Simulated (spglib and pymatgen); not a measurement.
The cell below is in an arbitrary setting: basis, origin, orientation and order of atoms are not standard.

```
V5Ge3
1.0
    3.30757    -5.52473     7.57479
    1.81763     3.32354    -3.03358
   -0.82522     6.56628     2.81753
Ge V
6 10
Direct
  0.30617   0.17297   0.41167
  0.64061   0.17463   0.41167
  0.47339   0.92380   0.91167
  0.97339   0.34019   0.07889
  0.97339   0.00741   0.74445
  0.47339   0.42380   0.91167
  0.31967   0.79149   0.21513
  0.16993   0.14175   0.06539
  0.97339   0.92380   0.41167
  0.77685   0.20585   0.75795
  0.97339   0.42380   0.41167
  0.31967   0.59495   0.60821
  0.16993   0.79547   0.75795
  0.77685   0.55213   0.06539
  0.62711   0.55611   0.60821
  0.62711   0.75265   0.21513
```

Q: Determine the space group and list the independent atoms.

A: Tetragonal, point group 4/mmm, Pearson symbol tI32; the primitive cell holds 16 atoms. Sites, in one of the equivalent choices of origin:

Space group I4/mcm (No. 140); a = b = 9.576 Å, c = 4.853 Å, α = β = γ = 90.00°

```csv
atom,site,symmetry,x,y,z
V,16k,m..,0.2286,0.0749,0.0000
V,4b,-42m,0.0000,0.5000,0.2500
Ge,8h,m.2m,0.1664,0.3336,0.0000
Ge,4a,422,0.0000,0.0000,0.2500
```

Structure: Materials Project mp-1105285, relaxed with DFT. (spglib and pymatgen; tolerance 0.01 Å.)
